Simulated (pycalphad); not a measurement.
CALPHAD calculation (pycalphad, COST 507 light-alloy database (1999)), 1 atm. The data set is of 1999 and partly superseded. Amounts are mole fractions of atoms.

Task: Give the equilibrium state of Sn-0.3496Al (wt.%) at 320 K.

Result: 
```
T = 320.00 K, P = 101325 Pa, N = 1 mol of atoms
G = -16288 J/mol, H = 600 J/mol, S = 52.78 J/(mol K)  (SER reference)
chemical potentials (J/mol): Sn -16400, Al -9075
phase             fraction      x(Sn)      x(Al)
BCT_A5              0.9851     0.9996   0.000351
FCC_A1              0.0149   3.86e-08     1.0000
```

FCC_A1 is fcc; BCT_A5 is bct (Sn).
